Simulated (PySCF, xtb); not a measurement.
C2H5BF2O, SMILES B(F)(COC)F. The values are those of a single conformer.

Harmonic wavenumbers (cm⁻¹) from GFN2-xTB (xtb) at its own minimum, in rising order: 50, 96, 124, 232, 329, 373, 401, 504, 771, 824, 990, 1111, 1132, 1156, 1187, 1238, 1325, 1330, 1404, 1456, 1467, 1487, 2796, 2842, 2898, 2920, 3038.

### Question
What does r2SCAN-D4/def2-SVP in PySCF give at its own minimum? (The exact figures need the calculation; the answer reports its results.)

### Answer
71, 103, 144, 246, 343, 398, 472, 550, 798, 884, 1010, 1172, 1180, 1211, 1234, 1253, 1423, 1440, 1447, 1456, 1464, 1494, 2916, 2943, 2955, 3019, 3142. Paired by order, the mean absolute difference is 48 cm⁻¹ and the zero-point energies are 47.9 and 49.7 kcal/mol.
